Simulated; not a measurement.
**KBaBr2F (perovskite-derived) (P4/mmm): a band-gap study from PBE to G0W0 at the band limit**

The study climbs from cheap functionals to G0W0 on KBaBr2F (perovskite-derived) (P4/mmm) and then asks what each convergence step is worth.

Calculated with an electronic-structure code; density functionals, hybrids, G0W0, plane waves, PAW.

### Step 1. Starting point

The structure is tetragonal, space group P4/mmm (No. 123). Conventional cell: a = 5.225 Å, b = 5.225 Å, c = 5.225 Å, α = 90.00°, β = 90.00°, γ = 90.00°. Nearest to K lie 8 Br at 3.69 Å and 4 F at 3.69 Å. Nearest to Ba lie 4 Br at 2.61 Å and 2 F at 2.61 Å. Br has 2 Ba at 2.61 Å and 4 K at 3.69 Å nearest. Nearest to F lie 2 Ba at 2.61 Å. It derives from KBaF3. Farther neighbours and most contacts between anions are not listed.

As a file:

```cif
data_structure
_symmetry_space_group_name_H-M 'P 1'
_symmetry_Int_Tables_number 1
_cell_length_a 5.2249
_cell_length_b 5.2249
_cell_length_c 5.2249
_cell_angle_alpha 90.000
_cell_angle_beta 90.000
_cell_angle_gamma 90.000
_cell_volume 142.63
loop_
_atom_site_label
_atom_site_type_symbol
_atom_site_fract_x
_atom_site_fract_y
_atom_site_fract_z
_atom_site_occupancy
K1 K 0.00000 0.00000 0.00000 1
Ba2 Ba 0.50000 0.50000 0.50000 1
Br3 Br 0.00000 0.50000 0.50000 1
F4 F 0.50000 0.50000 0.00000 1
Br5 Br 0.50000 0.00000 0.50000 1
```

The start is a generated structure, not a measured one. Spin-orbit coupling is left out unless a step names it. The default PAW set here is soft_2. Its files were made with PBE.

### Step 2. Relaxing the structure

Gaps follow bond lengths, so the structure is brought to rest first.

This step: DFT, PBE, plane waves, PAW.

input.yaml reads:

```yaml
crystal:
  lattice:
    - [5.2248640284, 0.0, 0.0]
    - [0.0, 5.2248640284, 0.0]
    - [0.0, 0.0, 5.2248640284]
  atoms:
    - { symbol: K, position: [0.0, 0.0, 0.0] }
    - { symbol: Ba, position: [0.5, 0.5, 0.5] }
    - { symbol: Br, position: [0.0, 0.5, 0.5] }
    - { symbol: F, position: [0.5, 0.5, 0.0] }
    - { symbol: Br, position: [0.5, 0.0, 0.5] }
kpoints:
  mp_grid: { grid: [4, 4, 4] }
hamiltonian:
  xc: pbe
scf:
  occupations: { method: fermi_dirac, width: 0.02 }
relax:
  f_tol: 0.01
  max_steps: 100
  cell: {}
```

The run is started by

```sh
dft run input.yaml --threads 4 --pin off --max-ram 17510MiB --backend cpu --events-out ev --progress --plain --runs-dir out
```

Numbers of over 12 decimals in the logs are rounded to 6 here.

Log:

```text
Engine: dft, aarch64-unknown-linux-gnu
Pseudopotentials: kind: paw
Pseudopotential: K, paw, valence charge 9, recommended cutoff 420 eV (normal), K.paw
Pseudopotential: Ba, paw, valence charge 10, recommended cutoff 420 eV (normal), Ba.paw
Pseudopotential: Br, paw, valence charge 7, recommended cutoff 420 eV (normal), Br.paw
Pseudopotential: F, paw, valence charge 7, recommended cutoff 420 eV (normal), F.paw
Functional definition: PBE
  parameter kappa = 0.804
  parameter beta = 0.066725
  exchange = pbe_x(kappa = kappa, mu = beta*pi^2/3)
  correlation = pbe_c(beta = beta)
Crystal: 5 atoms, lattice volume = 142.635 Å³
Basis set: ecut = 420 eV, 2801 PW (Γ), exchange–correlation on 72×72×72 points (8 copies of the dense FFT grid, shifted against one another)
Bands: 25, of which v1, the nominal top of the filled ones, is band 20 counted from 1 (19 counted from 0)
Symmetry: 16 space group operations
Space group: P4/mmm (ITA 123), of the structure as read, at distance tolerance 5.2e-5 Å
k-points: 18 of 64
Non-local potential: K, projectors of the file, l = 0: 3, l = 1: 2, l = 2: 2
Non-local potential: Ba, projectors of the file, l = 0: 3, l = 1: 2, l = 2: 2, l = 3: 2
Non-local potential: Br, projectors of the file, l = 0: 2, l = 1: 2, l = 2: 2
Non-local potential: F, projectors of the file, l = 0: 2, l = 1: 2, l = 2: 1
PAW form: soft (Blöchl's): semilocal exchange-correlation on the pseudo side does not see the compensation charge
PAW one-centre angular grid: K, 110 points (default); XC on 64 Gauss nodes
PAW one-centre angular grid: Ba, 194 points (default); XC on 64 Gauss nodes
PAW one-centre angular grid: Br, 110 points (default); XC on 64 Gauss nodes
PAW one-centre angular grid: F, 110 points (default); XC on 64 Gauss nodes
Initial density: superposition of atomic densities (neutral atoms: chi_scale 0, normalization atom), corrected by the library's trained network
Initial wavefunctions: pseudopotential atomic-orbital guess
Functional: x = pbe(κ = 0.804, μ = 0.219515), c = pbe(β = 0.066725)
SCF iter   1: F=—  HF=-13867.075237 eV  |F-HF|=—  |Δ(HF+E_count)|=         —  Δρ=2.89e-3  dr2=2.16e-2  ethr=1.77e-3  ⟨swp⟩=9.7  Hψ=2799  notcnv=0
preconditioner: auto → Resta (q_TF=auto, 2.207 Å⁻¹)  ε∞=3.1  [insulator: Δε(μ)=2.631 eV  Ē_g=12.481 eV  σ=0.020 eV  W_gap=1.00  n_scr=26 (ndim 8)  ℏωp=18.1 eV  f_vac=0.074  D(μ)=0.00/eV (n_scr^D=0)  ε∞_Penn≈3.1]
SCF iter   2: F=—  HF=-13867.068877 eV  |F-HF|=—  |Δ(HF+E_count)|=   6.36e-3  Δρ=1.51e-3  dr2=6.55e-3  ethr=5.41e-5  ⟨swp⟩=2.8  Hψ=973  notcnv=0  defer=18
SCF iter   3: F=—  HF=-13867.066804 eV  |F-HF|=—  |Δ(HF+E_count)|=   2.07e-3  Δρ=1.06e-3  dr2=1.92e-3  ethr=1.64e-5  ⟨swp⟩=2.9  Hψ=869  notcnv=0  defer=18
[...]
relax step  10: F+E_penalty+E_count = -13871.23202674 eV  Δ(F+E_penalty+E_count) = -3.199e-3 eV  max|allowed force component| = 1.459e-29 eV/Å  Δτ_max = 0.0000 Å  P = -0.010 GPa  Ω = 201.530 Å³  energy of the carried Pulay correction = -9.314e-3 eV  (6 SCF iters, dr2 threshold 1.12e-7 eV, accepted)
[...]
relax step  11: F+E_penalty+E_count = -13871.24334956 eV  Δ(F+E_penalty+E_count) = -1.132e-2 eV  max|allowed force component| = 5.049e-30 eV/Å  Δτ_max = 0.0000 Å  P = +0.020 GPa  Ω = 201.530 Å³  stress off target by 3.49e-2 GPa  SCF on the basis re-selected at this cell (its energy is not comparable with the rows above)  (6 SCF iters)
basis re-selected at this cell: Δ(F+E_penalty+E_count) = -1.132e-2 eV, ΔP = +0.030 GPa vs the last step (what re-selecting the basis moved, of the pressure what is left beyond the Pulay correction that the steps carried, after the strain that the cell walked since its last selection, with what the two solves' SCF thresholds leave and, on support functions, any second-order correction that the steps lacked; it is no m [...]
SCF converged after 6 iterations
Free energy (F): -13871.243350 eV
Harris-Foulkes:  -13871.243350 eV  (|F-HF|=3.46e-11)
Internal energy: -13871.243350 eV  (E = F + TS)
E sigma→0 (E₀):  -13871.243350 eV
Fermi energy:    2.511844 eV
--- Per-component energies (eV) ---
  E_band       = -319.603052
  E_kinetic    = 896.383157
  E_local      = -2497.656752  (includes V_loc(G=0)·N_el)
  E_nonlocal   = 283.151057
  E_hartree    = 881.917373
  E_xc         = -913.749588
  E_vxc        = -611.861061  (∫ρ·V_xc dr)
  E_paw        = -10701.095784  (= ΣΔE_a)
  E_vpaw       = -153.456298  (= ΣTr[D̂ρ^β])
  E_aug_tail   = 0.002055  (compensation charges beyond the density's cutoff)
  E_ewald      = -1820.194868
  E_smearing   = -0.000000  (= −TS)
  E_closure    = -0.000000  (closes the sum)
  Σ components = -13871.243350   (vs F -13871.243350, Δ=0.00e0)
--- Forces (eV/Å), atoms counted from 1 ---
  atom   1  K      0.00000000     0.00000000     0.00000000
  atom   2  Ba     0.00000000     0.00000000     0.00000000
  atom   3  Br     0.00000000     0.00000000     0.00000000
  atom   4  F     -0.00000000     0.00000000     0.00000000
  atom   5  Br    -0.00000000     0.00000000     0.00000000
  max |Σ_I F_I| component: 7.10e-30 eV/Å
--- Stress (GPa, compression-positive) ---
        0.034855      -0.000000       0.000000
       -0.000000       0.034855       0.000000
        0.000000       0.000000      -0.008958
  P = ⅓ Tr σ = 0.0203 GPa (0.203 kbar)
--- Relaxed structure (9 steps of the walk, 9 accepted, 2 SCFs on fresh bases) ---
  F+E_penalty+E_count = -13871.24334956 eV   max|allowed force component| = 5.049e-30 eV/Å   (the final SCF, on the basis selected at the relaxed cell)
  cell:  # Å, volume = 201.5301 Å³
    - [6.411919, 0, 0.0]
    - [0, 6.411919, 0.0]
    - [0.0, 0.0, 4.901894]
  atoms:
    - { symbol: K, position: [0, 0, 0.0] }
    - { symbol: Ba, position: [0.5, 0.5, 0.5] }
    - { symbol: Br, position: [0, 0.5, 0.5] }
    - { symbol: F, position: [0.5, 0.5, 0.0] }
    - { symbol: Br, position: [0.5, 0, 0.5] }
```

Elapsed: 17 s, on 4 threads of Arm Neoverse V1, shared host; peak memory 0.56 GiB; 64 s of CPU time.

Relaxation path:

```
step  energy less that of the first step (eV)  largest force component (eV/Å)  pressure (GPa)  volume (Å³)
   1                                   0.0000                          0.0000           19.00       142.63
   2                                  -1.9856                          0.0000           10.41       156.42
   3                                  -3.1458                          0.0000            5.09       168.65
   4                                  -3.7116                          0.0000            1.94       177.98
   5                                  -3.8072                          0.0000            0.44       184.02
   6                                  -3.8095                          0.0000            0.01       186.20
  7*                                  -4.0773                          0.0000            1.67       186.20
   8                                  -4.1528                          0.0000            0.68       194.38
   9                                  -4.1628                          0.0000           -0.20       203.61
  10                                  -4.1660                          0.0000           -0.01       201.53
 11*                                  -4.1773                          0.0000            0.02       201.53
```

Relaxation steps marked * repeat the geometry before them on a plane-wave basis chosen anew for their cell, so energy and pressure can jump there.

The run keeps the 16 symmetry operations that it works with, so distortions that break them were not tested.

```
     cell as run  before  after   change
           a (Å)   5.225  6.412  +22.7 %
           b (Å)   5.225  6.412  +22.7 %
           c (Å)   5.225  4.902   -6.2 %
volume (Å³/atom)   28.53  40.31  +41.3 %
```

Final coordinates:

```xyz
5
Lattice="6.4119 0.0000 0.0000 0.0000 6.4119 0.0000 0.0000 0.0000 4.9019" Properties=species:S:1:pos:R:3 pbc="T T T"
K     0.0000    0.0000    0.0000
Ba    3.2060    3.2060    2.4509
Br    0.0000    3.2060    2.4509
F     3.2060    3.2060    0.0000
Br    3.2060    0.0000    2.4509
```

### Step 3. PBE bands

The cheap functional maps the bands first; the places of the edges decide which points the dearer methods must see.

input.yaml reads:

```yaml
crystal:
  lattice:
    - [6.4119189133, 0.0, 0.0]
    - [0.0, 6.4119189133, 0.0]
    - [0.0, 0.0, 4.9018943281]
  atoms:
    - { symbol: K, position: [0.0, 0.0, 0.0] }
    - { symbol: Ba, position: [0.5, 0.5, 0.5] }
    - { symbol: Br, position: [0.0, 0.5, 0.5] }
    - { symbol: F, position: [0.5, 0.5, 0.0] }
    - { symbol: Br, position: [0.5, 0.0, 0.5] }
kpoints:
  mp_grid: { grid: [4, 4, 6] }
  band_path:
    path:
      - [[0.0, 0.0, 0.0], [0.0, 0.5, 0.0], [0.5, 0.5, 0.0], [0.0, 0.0, 0.0], [0.0, 0.0, 0.5], [0.0, 0.5, 0.5], [0.5, 0.5, 0.5], [0.0, 0.0, 0.5]]
      - [[0.0, 0.5, 0.0], [0.0, 0.5, 0.5]]
      - [[0.5, 0.5, 0.0], [0.5, 0.5, 0.5]]
    npoints: 10
hamiltonian:
  xc: pbe
scf:
  occupations: { method: fermi_dirac, width: 0.02 }
  n_extra_bands: 5
output:
  eigenvalues: true
  forces: true
  stress: true
  write_density: true
  write_potential: true
  elf: true
  volumetric_format: npy
```

Log:

```text
[...]
Crystal: 5 atoms, lattice volume = 201.530 Å³
Basis set: ecut = 420 eV, 3957 PW (Γ), exchange–correlation on 90×90×72 points (8 copies of the dense FFT grid, shifted against one another)
Bands: 25, of which v1, the nominal top of the filled ones, is band 20 counted from 1 (19 counted from 0)
Symmetry: 16 space group operations
[...]
k-points: 24 of 96
[...]
SCF iter   1: F=—  HF=-13871.245274 eV  |F-HF|=—  |Δ(HF+E_count)|=         —  Δρ=1.24e-3  dr2=6.21e-3  ethr=1.77e-3  ⟨swp⟩=10.1  Hψ=3785  notcnv=0
[...]
SCF iter   7: F=-13871.243606 eV  HF=-13871.243606 eV  |F-HF|=9.00e-9  |Δ(HF+E_count)|=   1.56e-7  Δρ=2.06e-6  dr2=1.15e-8  ethr=2.50e-10  ⟨swp⟩=14.8  Hψ=4883  notcnv=0
SCF 1 converged in 7 iterations: F = -13871.243606 eV  dr2 = 1.15e-8
[...]
NSCF: frozen V_eff on 93 k-points
SCF converged after 7 iterations
Free energy (F): -13871.243606 eV
[...]
Internal energy: -13871.243606 eV  (E = F + TS)
E sigma→0 (E₀):  -13871.243606 eV
Fermi energy:    2.514258 eV
[...]
--- Stress (GPa, compression-positive) ---
        0.034888       0.000000       0.000000
        0.000000       0.034888       0.000000
        0.000000       0.000000      -0.011541
  P = ⅓ Tr σ = 0.0194 GPa (0.194 kbar)
--- Band table (eV; the first three rows and the last of 24) ---
  k-point 0: bands = [... 16 lower, 0.4643, 0.4982, 0.4982, 0.5797, 4.4157, 5.9133, 6.7801, 7.2215, ... 1 higher]
  k-point 1: bands = [... 16 lower, 0.3154, 0.4748, 0.5045, 0.5045, 4.7357, 5.9972, 7.0323, 7.1642, ... 1 higher]
  k-point 2: bands = [... 16 lower, 0.0714, 0.2809, 0.5172, 0.5172, 5.5018, 6.1943, 7.0527, 7.0527, ... 1 higher]
  k-point 23: bands = [... 16 lower, -0.3015, 0.2449, 0.2449, 0.5838, 6.1308, 7.1368, 7.3205, 7.3205, ... 1 higher]
```

The job ended after 6 s (4 threads; peak memory 0.61 GiB; 23 s of CPU time).

The column dr2 measures how far the density is from self-consistency, as an energy; F and HF (Harris–Foulkes) agree once it is small.

This step gave:

| Item | Value |
| --- | --- |
| pressure | 0.01941 GPa |
| filled bands | 20 |
| gap | 3.832 eV |
| valence top at | A |
| conduction bottom at | Γ |
| least direct gap | 3.836 eV |

The gap is indirect, with the least direct gap 0.004 eV higher.

The electronic bands at the labelled points (eV, zero at the top of the highest nominally filled band):

```
    point  band 17  band 18  band 19  band 20  band 21  band 22  band 23  band 24
        Γ    -0.12    -0.09    -0.09     0.00     3.83     5.33     6.20     6.64
  halfway    -0.45    -0.14    -0.13    -0.04     4.28     5.73     6.29     6.70
        X    -0.46    -0.18    -0.14    -0.08     4.99     5.75     6.35     6.82
  halfway    -0.46    -0.19    -0.14    -0.11     5.32     6.03     6.56     6.99
        M    -0.46    -0.15    -0.15    -0.05     6.14     6.23     6.23     7.20
  halfway    -0.46    -0.23    -0.13    -0.08     4.66     6.07     6.57     6.64
        Γ    -0.12    -0.09    -0.09     0.00     3.83     5.33     6.20     6.64
  halfway    -0.40    -0.21    -0.07    -0.07     4.50     5.51     6.52     6.52
        Z    -0.51    -0.39    -0.06    -0.06     5.58     5.73     6.41     6.41
  halfway    -0.51    -0.38    -0.38    -0.11     5.97     6.09     6.16     6.44
        R    -0.47    -0.45    -0.38    -0.15     6.00     6.47     6.56     6.73
  halfway    -0.58    -0.40    -0.36    -0.14     5.76     6.52     6.58     6.84
        A    -0.89    -0.34    -0.34     0.00     5.55     6.55     6.74     6.74
  halfway    -0.56    -0.48    -0.36    -0.20     5.94     6.08     6.58     6.65
        Z    -0.51    -0.39    -0.06    -0.06     5.58     5.73     6.41     6.41
jump to X    -0.46    -0.18    -0.14    -0.08     4.99     5.75     6.35     6.82
  halfway    -0.52    -0.29    -0.26    -0.17     5.45     6.23     6.44     6.59
        R    -0.47    -0.45    -0.38    -0.15     6.00     6.47     6.56     6.73
jump to M    -0.46    -0.15    -0.15    -0.05     6.14     6.23     6.23     7.20
  halfway    -0.90    -0.25    -0.25    -0.03     5.91     6.56     6.56     6.88
        A    -0.89    -0.34    -0.34     0.00     5.55     6.55     6.74     6.74
```

Valence density in the ac plane at fractional y = 0.500, with atoms of Ba and Br and F within 0.2 Å of it. It is the smooth field of the valence electrons, not physical close to the nuclei.

Ten steps, logarithmic in the rise over the least value, from '_' (0 e/Å³) to '@' (11 e/Å³), each cell a mean:
```
____________::++%%@@##--..__________
____________..--++++==::____________
......______..::::--::..________....
----::..____..--====--::..__....::--
++==--::....--==++++++==::....--==++
==++==--..::==++====++++--..::--++==
::====--::::==++==--++++--..::==++==
==++==::....--++++++++==::..::--==++
====--......::====++==--..__..::--==
::::..______..::----::..______..::::
..__________..::--==--..__________..
____________..==####**--..__________
____________::**@@@@%%==..__________
```
Columns run along a (6.4 Å), rows up along c (4.9 Å). Atoms in or near the plane, at fractional coordinates: Ba at (0.50, 0.50), Br at (0.00, 0.50), F at (0.50, 0.00).

Electrostatic potential energy in the ac plane at fractional y = 0.500, with atoms of Ba and Br and F within 0.2 Å of it. With pseudopotentials it is smooth inside the atoms' cores, unlike the true potential.

Ten even steps from '_' (-62 eV) to '@' (8 eV), each cell a mean:
```
@@@@@@@@@@@@@@%%==--++@@@@@@@@@@@@@@
@@@@@@@@@@@@@@@@%%##@@@@@@@@@@@@@@@@
@@@@@@@@@@@@@@@@@@@@@@@@@@@@@@@@@@@@
%%@@@@@@@@@@%%%%##**##%%@@@@@@@@@@%%
::++%%@@@@@@##++======**%%@@@@@@##--
__..**@@@@%%**==------++##@@@@%%--__
____++@@@@%%**==--::--==##@@@@%%::__
__::##@@@@%%##==----==++%%@@@@%%++..
**##@@@@@@@@%%**++++**##%%@@@@@@%%**
@@@@@@@@@@@@@@%%%%%%%%@@@@@@@@@@@@@@
@@@@@@@@@@@@@@@@@@@@@@@@@@@@@@@@@@@@
@@@@@@@@@@@@@@@@++++##@@@@@@@@@@@@@@
@@@@@@@@@@@@@@##--::==@@@@@@@@@@@@@@
```
Columns run along a (6.4 Å; values clipped at the 3rd and 97th percentile), rows up along c (4.9 Å). Atoms in or near the plane, at fractional coordinates: Ba at (0.50, 0.50), Br at (0.00, 0.50), F at (0.50, 0.00).

### Step 4. PBE+SOC

The many-body steps leave out spin-orbit coupling, so its effect is taken from a two-component run, with twice the bands.

This step: DFT, PBE with spin-orbit coupling, plane waves, PAW.

input.yaml, the sections that differ from step 3:

```yaml
kpoints:
  mp_grid: { grid: [4, 4, 6] }
  band_path:
    path:
      - [0.0, 0.0, 0.0]
      - [0.0, 0.5, 0.0]
      - [0.5, 0.5, 0.0]
      - [0.0, 0.0, 0.5]
      - [0.0, 0.5, 0.5]
      - [0.5, 0.5, 0.5]
    npoints: 1
scf:
  occupations: { method: fixed }
  n_extra_bands: 10
magnetization:
  noncollinear: true
  spin_orbit: true
output:
  eigenvalues: true
  forces: true
  stress: true
# crystal, hamiltonian: as in step 3
```

Log:

```text
[...]
non-collinear run that drives no moment, with spin-orbit: no starting moment large enough to seed its density (crystal.atoms[].spin), no starting occupations that ask for one, no magnetisation constraint and no magnetic field, so the semilocal B_xc is pinned to zero
Crystal: 5 atoms, lattice volume = 201.530 Å³
[...]
k-point 0: bands = [... 36 lower, 0.5974, 0.5974, 0.7031, 0.7031, 4.4152, 4.4152, 5.9135, 5.9135, ... 6 higher]
  k-point 1: bands = [... 36 lower, 0.5231, 0.5231, 0.6881, 0.6881, 4.7355, 4.7355, 5.9974, 5.9974, ... 6 higher]
  k-point 2: bands = [... 36 lower, 0.4271, 0.4271, 0.6914, 0.6914, 5.5017, 5.5017, 6.1945, 6.1945, ... 6 higher]
  k-point 23: bands = [... 36 lower, 0.2860, 0.2860, 0.6378, 0.6378, 6.1301, 6.1301, 7.1281, 7.1281, ... 6 higher]
[key lines of the parts left out:]
SCF converged after 10 iterations
Magnetization: |M| = 0.0000 μB,  M = (+0.0000, +0.0000, +0.0000) μB
Free energy (F): -13876.749882 eV
Fermi energy:    0.703105 eV
P = ⅓ Tr σ = 0.0162 GPa (0.162 kbar)
```

Elapsed: 27 s, on 4 threads; peak memory 1.1 GiB; 1.7 min of CPU time.

Numbers from this step:

| Item | Value |
| --- | --- |
| pressure | 0.01619 GPa |
| gap | 3.712 eV |
| valence top at | Γ |
| conduction bottom at | Γ |
| least direct gap | 3.712 eV |

The gap stands −0.12 eV against PBE, and the valence top moves to Γ.

### Step 5. HSE06

The screened hybrid is the usual rung above semilocal functionals: a quarter of exact exchange, cut off beyond a few ångström.

This step: DFT, HSE06, plane waves, PAW.

Changes to input.yaml since step 4:

```diff
@@ -12,3 +12,3 @@
 kpoints:
-  mp_grid: { grid: [4, 4, 6] }
+  mp_grid: { grid: [2, 2, 4] }
   band_path:
@@ -23,12 +23,7 @@
 hamiltonian:
-  xc: pbe
+  xc: hse06
 scf:
   occupations: { method: fixed }
-  n_extra_bands: 10
-magnetization:
-  noncollinear: true
-  spin_orbit: true
+  n_extra_bands: 5
 output:
   eigenvalues: true
-  forces: true
-  stress: true
```

Log:

```text
[...]
davidson cushion auto → on  (no smearing: the cushion is to keep the highest requested band from converging to the state above it; pin scf.eigensolver.cushion to override)
Crystal: 5 atoms, lattice volume = 201.530 Å³
Basis set: ecut = 420 eV, 3957 PW (Γ)
Bands: 25, of which v1, the nominal top of the filled ones, is band 20 counted from 1 (19 counted from 0)
Symmetry: 16 space group operations
[...]
k-points: 9 of 16
[...]
Fermi energy:    -0.228382 eV
[...]
--- Band table (eV; the first three rows and the last of 9) ---
  k-point 0: bands = [... 16 lower, -0.3904, -0.3437, -0.3437, -0.2607, 4.7046, 6.2629, 7.1451, 7.6746, ... 1 higher]
  k-point 1: bands = [... 16 lower, -0.6706, -0.4739, -0.3299, -0.3299, 5.3836, 6.4506, 7.5058, 7.5058, ... 1 higher]
  k-point 2: bands = [... 16 lower, -0.7770, -0.6692, -0.3159, -0.3159, 6.4688, 6.6897, 7.3542, 7.3542, ... 1 higher]
  k-point 8: bands = [... 16 lower, -1.1830, -0.6752, -0.6752, -0.2284, 6.4591, 7.5070, 7.7771, 7.7771, ... 1 higher]
[key lines of the parts left out:]
Free energy (F): -13880.780026 eV
```

Elapsed: 41 s, on 4 threads; peak memory 2.4 GiB; 2.4 min of CPU time.

This step gave:

```
gap                  : 4.933 eV
valence top at       : A
conduction bottom at : Γ
least direct gap     : 4.965 eV
```

The gap stands +1.10 eV against PBE.

(Continued in part 2 of 2.)

[Paths, hosts, dates, memory and timing lines, banners, echoed tables and standing remarks are left out of the program output.]

[Logs are printed without paths, hosts, clocks, repeated set-up lines and the standing remarks that a program may print on its own settings, such as how far it seeks lower states.]

[Runs of the session that timed out or met a known fault of the program may be left out.]

[Cells called generated may have been cut or substituted from an entry of the Crystallography Open Database or the Materials Project.]

[Hosts, paths, dates, database ids (printed as entryN), source tags and the programs' standing remarks are cut or masked in the printed files.]
